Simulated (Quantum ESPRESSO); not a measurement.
**Fixed-spin-moment curve of Ni2H**

Aim: the energy of Ni2H as a function of the total spin moment of its primitive cell.

Main program and level: Quantum ESPRESSO 7.5; PBE; plane waves with SSSP 1.3 efficiency PBE potentials, no spin-orbit coupling.

### Step 1. The structure

It takes space group P-3m1 (No. 164, trigonal). The conventional cell has a = 2.643 Å, b = 2.643 Å, c = 4.308 Å, α = 90.00°, β = 90.00°, γ = 120.00°. Ni has 3 H at 1.83 Å nearest. H has 6 Ni at 1.83 Å nearest. Farther neighbours are not listed.

The cell comes from the Crystallography Open Database.

### Step 2. The free run

The input, pw.in:

```
&CONTROL
  calculation = 'scf'
  prefix = 'pwscf'
  outdir = './tmp'
  pseudo_dir = './pseudo'
  disk_io = 'nowf'
/
&SYSTEM
  ibrav = 0
  nat = 3
  ntyp = 2
  ecutwfc = 60
  ecutrho = 480
  nbnd = 27
  occupations = 'smearing'
  smearing = 'fd'
  degauss = 0.00734986
  nspin = 2
  starting_magnetization(1) = 0.0556
  starting_magnetization(2) = 0
/
&ELECTRONS
  conv_thr = 6d-09
  electron_maxstep = 150
  mixing_beta = 0.3
/
ATOMIC_SPECIES
Ni     58.6934 ni_pbe_v1.4.uspp.F.UPF
H       1.0080 H.pbe-rrkjus_psl.1.0.0.UPF
CELL_PARAMETERS bohr
   4.9945461474    0.0000000000    0.0000000000
  -2.4972730737    4.3254038440    0.0000000000
   0.0000000000    0.0000000000    8.1409401449
ATOMIC_POSITIONS crystal
Ni      0.3333333333    0.6666666667    0.2330000000
Ni      0.6666666667    0.3333333333    0.7670000000
H       0.0000000000    0.0000000000    0.0000000000
K_POINTS automatic
12 12 6 1 1 1
```

On the command line:

```
OMP_NUM_THREADS=1 mpirun -n 2 pw.x -nk 2 -in pw.in > pw.out
```

What it wrote:

```text
Program PWSCF v.7.5 starts

     Message from routine setup:
     using ibrav=0 with symmetry is DISCOURAGED, use correct ibrav instead

     K-points division:     npool     =       2
     Subspace diagonalization in iterative solution of the eigenvalue problem:

     G-vector sticks info
     --------------------
     sticks:   dense  smooth     PW     G-vecs:    dense   smooth      PW
     Sum         823     421    139                31215    11093    2093

     Using Slab Decomposition

     bravais-lattice index     =            0
     lattice parameter (alat)  =       4.9945  a.u.
     unit-cell volume          =     175.8722 (a.u.)^3
     number of atoms/cell      =            3
     number of atomic types    =            2
     number of electrons       =        37.00
     number of Kohn-Sham states=           27
     kinetic-energy cutoff     =      60.0000  Ry
     charge density cutoff     =     480.0000  Ry
     scf convergence threshold =      6.0E-09
     mixing beta               =       0.3000
     number of iterations used =            8  plain     mixing
     Exchange-correlation= PBE
                           (   1   4   3   4   0   0   0)

     celldm(1)=   4.994546  celldm(2)=   0.000000  celldm(3)=   0.000000
     celldm(4)=   0.000000  celldm(5)=   0.000000  celldm(6)=   0.000000

     crystal axes: (cart. coord. in units of alat)
               a(1) = (   1.000000   0.000000   0.000000 )
               a(2) = (  -0.500000   0.866025   0.000000 )
               a(3) = (   0.000000   0.000000   1.629966 )

     reciprocal axes: (cart. coord. in units 2 pi/alat)
               b(1) = (  1.000000  0.577350 -0.000000 )
               b(2) = (  0.000000  1.154701  0.000000 )
               b(3) = (  0.000000 -0.000000  0.613510 )

     PseudoPot. # 1 for Ni read from file:
     ni_pbe_v1.4.uspp.F.UPF
     Pseudo is Ultrasoft + core correction, Zval = 18.0
     Generated by new atomic code, or converted to UPF format
     Using radial grid of  865 points,  6 beta functions with:
                l(1) =   0
                l(2) =   0
                l(3) =   1
                l(4) =   1
                l(5) =   2
                l(6) =   2
     Q(r) pseudized with 10 coefficients,  rinner =    0.980   0.980   0.980
                                                       0.980   0.980

     PseudoPot. # 2 for H  read from file:
     H.pbe-rrkjus_psl.1.0.0.UPF
     Pseudo is Ultrasoft, Zval =  1.0
     Generated using "atomic" code by A. Dal Corso  v.5.1
     Using radial grid of  929 points,  2 beta functions with:
                l(1) =   0
                l(2) =   0
     Q(r) pseudized with 0 coefficients

     atomic species   valence    mass     pseudopotential
     Ni               18.00    58.69340     Ni( 1.00)
     H                 1.00     1.00800     H ( 1.00)

     Starting magnetic structure
     atomic species   magnetization
     Ni              0.056
     H               0.000

     12 Sym. Ops., with inversion, found

   Cartesian axes

     site n.     atom                  positions (alat units)
         1        Ni     tau(   1) = (  -0.0000000   0.5773503   0.3797821  )
         2        Ni     tau(   2) = (   0.5000000   0.2886751   1.2501839  )
         3        H      tau(   3) = (   0.0000000   0.0000000   0.0000000  )

     number of k points=   234  Fermi-Dirac smearing, width (Ry)=  0.0073

     Number of k-points >= 100: set verbosity='high' to print them.

     Dense  grid:    31215 G-vectors     FFT dimensions: (  36,  36,  60)

     Smooth grid:    11093 G-vectors     FFT dimensions: (  25,  25,  45)

     Check: negative core charge=   -0.000010
     Generating pointlists ...
     new r_m :   0.2851 (alat units)  1.4238 (a.u.) for type    1
     new r_m :   0.2851 (alat units)  1.4238 (a.u.) for type    2

     Initial potential from superposition of free atoms

     starting charge      33.0000, renormalised to      37.0000
     Starting wfcs are   27 randomized atomic wfcs

     Self-consistent Calculation

     iteration #  1     ecut=    60.00 Ry     beta= 0.30
     Davidson diagonalization with overlap
     ethr =  1.00E-02,  avg # of iterations =  4.4

     total energy              =    -670.60937023 Ry
     estimated scf accuracy    <      74.83234484 Ry

     total magnetization       =     0.33 Bohr mag/cell
     absolute magnetization    =     0.38 Bohr mag/cell

     iteration #  2     ecut=    60.00 Ry     beta= 0.30
     Davidson diagonalization with overlap
     ethr =  1.00E-02,  avg # of iterations =  3.0

     total energy              =    -686.34213768 Ry
     estimated scf accuracy    <       7.98755831 Ry

     total magnetization       =     0.06 Bohr mag/cell
     absolute magnetization    =     0.21 Bohr mag/cell

     iteration #  3     ecut=    60.00 Ry     beta= 0.30
     Davidson diagonalization with overlap
     ethr =  1.00E-02,  avg # of iterations =  2.0

     total energy              =    -687.69450875 Ry
     estimated scf accuracy    <       0.11824257 Ry

     total magnetization       =     0.96 Bohr mag/cell
     absolute magnetization    =     1.08 Bohr mag/cell

     [... further iterations left out ...]

     iteration # 12     ecut=    60.00 Ry     beta= 0.30
     Davidson diagonalization with overlap
     ethr =  1.28E-09,  avg # of iterations =  2.0

     total energy              =    -687.71347908 Ry
     estimated scf accuracy    <       0.00000011 Ry

     total magnetization       =     0.52 Bohr mag/cell
     absolute magnetization    =     0.60 Bohr mag/cell

     iteration # 13     ecut=    60.00 Ry     beta= 0.30
     Davidson diagonalization with overlap
     ethr =  2.97E-10,  avg # of iterations =  2.0

     total energy              =    -687.71347928 Ry
     estimated scf accuracy    <       0.00000003 Ry

     total magnetization       =     0.52 Bohr mag/cell
     absolute magnetization    =     0.60 Bohr mag/cell

     iteration # 14     ecut=    60.00 Ry     beta= 0.30
     Davidson diagonalization with overlap
     ethr =  9.16E-11,  avg # of iterations =  1.0

     total energy              =    -687.71347921 Ry
     estimated scf accuracy    <       0.00000002 Ry

     total magnetization       =     0.52 Bohr mag/cell
     absolute magnetization    =     0.60 Bohr mag/cell

     iteration # 15     ecut=    60.00 Ry     beta= 0.30
     Davidson diagonalization with overlap
     ethr =  4.39E-11,  avg # of iterations =  2.0

     Magnetic moment per site  (integrated on atomic sphere of radius R)
     atom   1 (R=0.285)  charge= 15.0557  magn=  0.2675
     atom   2 (R=0.285)  charge= 15.0557  magn=  0.2675
     atom   3 (R=0.285)  charge=  1.1307  magn= -0.0056

     End of self-consistent calculation

     Number of k-points >= 100: set verbosity='high' to print the bands.

     the Fermi energy is    15.0282 ev

!    total energy              =    -687.71347928 Ry
     estimated scf accuracy    <          2.4E-09 Ry
     smearing contrib. (-TS)   =      -0.00948794 Ry
     internal energy E=F+TS    =    -687.70399134 Ry

     The total energy is F=E-TS. E is the sum of the following terms:
     one-electron contribution =    -424.55979408 Ry
     hartree contribution      =     232.89932709 Ry
     xc contribution           =     -71.85194026 Ry
     ewald contribution        =    -424.19158408 Ry

     total magnetization       =     0.52 Bohr mag/cell
     absolute magnetization    =     0.60 Bohr mag/cell

     convergence has been achieved in  15 iterations

=------------------------------------------------------------------------------=
   JOB DONE.
=------------------------------------------------------------------------------=
```

Elapsed: 2.5 min, on 2 MPI ranks of Arm Neoverse V2, shared host; peak memory 0.41 GiB.

Spin moment in the atom's sphere by atom:

| atom | spin moment in the atom's sphere (μB) |
| --- | --- |
| Ni1 | 0.268 |
| Ni2 | 0.268 |
| H3 | -0.006 |

Read from the output:

- smearing term TS: 0.1291 eV
- magnetization: 0.52 μB
- absolute magnetization: 0.598 μB
- final state: ferromagnetic

### Step 3. Moment fixed at 0 μB

The two spin channels are filled to separate Fermi energies, so that the total moment meets the target. Half of the up one less the down one is the slope dE/dM.

pw.in: that of step 2 with these lines changed.

```diff
@@ -18,4 +18,5 @@
   nspin = 2
-  starting_magnetization(1) = 0.0556
+  starting_magnetization(1) = 0.0028
   starting_magnetization(2) = 0
+  tot_magnetization = 0
 /
```

What it wrote:

```text
     [... lines left out ...]
Program PWSCF v.7.5 starts
     [... lines left out ...]
     number of atoms/cell      =            3
     [... lines left out ...]
     number of electrons       =        37.00 (up:  18.50, down:  18.50)
     number of Kohn-Sham states=           27
     kinetic-energy cutoff     =      60.0000  Ry
     charge density cutoff     =     480.0000  Ry
     scf convergence threshold =      6.0E-09
     [... lines left out ...]
     12 Sym. Ops., with inversion, found
     [... lines left out ...]
     number of k points=   234  Fermi-Dirac smearing, width (Ry)=  0.0073
     [... lines left out ...]
     iteration # 12     ecut=    60.00 Ry     beta= 0.30
     [... lines left out ...]
     Magnetic moment per site  (integrated on atomic sphere of radius R)
     atom   1 (R=0.285)  charge= 15.0569  magn=  0.0000
     atom   2 (R=0.285)  charge= 15.0569  magn=  0.0000
     atom   3 (R=0.285)  charge=  1.1299  magn= -0.0000
     [... lines left out ...]
     the spin up/dw Fermi energies are    14.9828   14.9828 ev
!    total energy              =    -687.71324874 Ry
     estimated scf accuracy    <          4.9E-09 Ry
     smearing contrib. (-TS)   =      -0.00988397 Ry
     [... lines left out ...]
     total magnetization       =     0.00 Bohr mag/cell
     absolute magnetization    =     0.00 Bohr mag/cell
     convergence has been achieved in  12 iterations
```

The job ended after 2 min (2 MPI ranks; peak memory 0.42 GiB; 4 min of CPU time).

Numbers from this step:

* magnetization: 0 μB
* absolute magnetization: 0 μB
* half the difference of the two Fermi energies: 0 meV
* largest moment: 0 μB

### Step 4. Moment fixed at 0.287 μB

pw.in: that of step 3 with these lines changed.

```diff
@@ -18,5 +18,5 @@
   nspin = 2
-  starting_magnetization(1) = 0.0028
+  starting_magnetization(1) = 0.008
   starting_magnetization(2) = 0
-  tot_magnetization = 0
+  tot_magnetization = 0.287
 /
```

What it wrote:

```text
     [... lines left out ...]
Program PWSCF v.7.5 starts
     [... lines left out ...]
     number of atoms/cell      =            3
     [... lines left out ...]
     number of electrons       =        37.00 (up:  18.64, down:  18.36)
     number of Kohn-Sham states=           27
     kinetic-energy cutoff     =      60.0000  Ry
     charge density cutoff     =     480.0000  Ry
     scf convergence threshold =      6.0E-09
     [... lines left out ...]
     12 Sym. Ops., with inversion, found
     [... lines left out ...]
     number of k points=   234  Fermi-Dirac smearing, width (Ry)=  0.0073
     [... lines left out ...]
     iteration # 13     ecut=    60.00 Ry     beta= 0.30
     [... lines left out ...]
     Magnetic moment per site  (integrated on atomic sphere of radius R)
     atom   1 (R=0.285)  charge= 15.0566  magn=  0.1488
     atom   2 (R=0.285)  charge= 15.0566  magn=  0.1488
     atom   3 (R=0.285)  charge=  1.1302  magn= -0.0035
     [... lines left out ...]
     the spin up/dw Fermi energies are    14.9865   15.0050 ev
!    total energy              =    -687.71336773 Ry
     estimated scf accuracy    <          1.1E-09 Ry
     smearing contrib. (-TS)   =      -0.00970199 Ry
     [... lines left out ...]
     total magnetization       =     0.29 Bohr mag/cell
     absolute magnetization    =     0.33 Bohr mag/cell
     convergence has been achieved in  13 iterations
```

Elapsed: 2.2 min, on 2 MPI ranks; peak memory 0.41 GiB; 4.4 min of CPU time.

Spin moment in the atom's sphere by atom:

| atom | spin moment in the atom's sphere (μB) |
| --- | --- |
| Ni1 | 0.149 |
| Ni2 | 0.149 |
| H3 | -0.004 |

Numbers from this step:

| Item | Value |
| --- | --- |
| magnetization | 0.287 μB |
| absolute magnetization | 0.334 μB |
| half the difference of the two Fermi energies | -9.3 meV |

### Step 5. Moment fixed at 0.573 μB

pw.in: that of step 4 with these lines changed.

```diff
@@ -18,5 +18,5 @@
   nspin = 2
-  starting_magnetization(1) = 0.008
+  starting_magnetization(1) = 0.0159
   starting_magnetization(2) = 0
-  tot_magnetization = 0.287
+  tot_magnetization = 0.573
 /
```

What it wrote:

```text
     [... lines left out ...]
Program PWSCF v.7.5 starts
     [... lines left out ...]
     number of atoms/cell      =            3
     [... lines left out ...]
     number of electrons       =        37.00 (up:  18.79, down:  18.21)
     number of Kohn-Sham states=           27
     kinetic-energy cutoff     =      60.0000  Ry
     charge density cutoff     =     480.0000  Ry
     scf convergence threshold =      6.0E-09
     [... lines left out ...]
     12 Sym. Ops., with inversion, found
     [... lines left out ...]
     number of k points=   234  Fermi-Dirac smearing, width (Ry)=  0.0073
     [... lines left out ...]
     iteration # 13     ecut=    60.00 Ry     beta= 0.30
     [... lines left out ...]
     Magnetic moment per site  (integrated on atomic sphere of radius R)
     atom   1 (R=0.285)  charge= 15.0554  magn=  0.2943
     atom   2 (R=0.285)  charge= 15.0554  magn=  0.2943
     atom   3 (R=0.285)  charge=  1.1309  magn= -0.0060
     [... lines left out ...]
     the spin up/dw Fermi energies are    15.0443   15.0334 ev
!    total energy              =    -687.71346921 Ry
     estimated scf accuracy    <          1.5E-09 Ry
     smearing contrib. (-TS)   =      -0.00946507 Ry
     [... lines left out ...]
     total magnetization       =     0.57 Bohr mag/cell
     absolute magnetization    =     0.66 Bohr mag/cell
     convergence has been achieved in  13 iterations
```

Run time: 2.2 min. Hardware: 2 MPI ranks; peak memory 0.48 GiB; 4.4 min of CPU time.

Read from the output:

* magnetization: 0.573 μB
* absolute magnetization: 0.657 μB
* half the difference of the two Fermi energies: 5.5 meV
* largest moment: 0.2943 μB

### Step 6. All moments

The runs not shown differ in the target, the start and the number of states alone. The point at 0.52 μB is the free run, entered with slope zero.

Table of energy over the lowest by total spin moment:

| total spin moment (μB a cell) | energy over the lowest (meV a cell) |
| --- | --- |
| 0.000 | 3.14 |
| 0.287 | 1.52 |
| 0.520 | 0 |
| 0.573 | 0.137 |
| 0.860 | 8.66 |
| 1.146 | 38.9 |
| 1.433 | 105 |
| 1.720 | 219 |

dE/dM against total spin moment:

| total spin moment (μB a cell) | dE/dM (meV/μB) |
| --- | --- |
| 0.000 | -0.0167 |
| 0.287 | -9.27 |
| 0.520 | 0 |
| 0.573 | 5.47 |
| 0.860 | 60.9 |
| 1.146 | 159 |
| 1.433 | 308 |
| 1.720 | 493 |

The largest site moment by total spin moment:

| total spin moment (μB a cell) | largest site moment (μB) |
| --- | --- |
| 0.000 | 1.2e-5 |
| 0.287 | 0.149 |
| 0.520 | 0.267 |
| 0.573 | 0.294 |
| 0.860 | 0.435 |
| 1.146 | 0.567 |
| 1.433 | 0.693 |
| 1.720 | 0.809 |

### Step 7. What came out

| Quantity | Value |
| --- | --- |
| moment of the free run | 0.52 μB a cell |
| energy at zero total moment | 3.14 meV a cell over the lowest |
| ΔE/ΔM² from the lowest point to 0.86 and to 0.29 μB | 75 and 28 meV/μB² |

In words: At zero total moment the site moments vanish, so the 3.1 meV a cell is the energy of forming them. The points show one minimum alone. All runs start parallel; opposed orders may lie lower. Energies are free energies at an electronic temperature of 1160 K, which lowers moments and differences where the moments are itinerant.

[Logs and program files are shortened in this print: banners, set-up blocks, solver, clock and traceback lines can be left out without a mark of their own.]

[Logs are printed without paths, hosts, clocks, repeated set-up lines and the standing remarks that a program may print on its own settings, such as how far it seeks lower states.]

[Hosts, paths, dates, database ids (printed as entryN), source tags and the programs' standing remarks are cut or masked in the printed files.]

[Where a cell is said to come from a database of computed structures, the database is the Materials Project.]
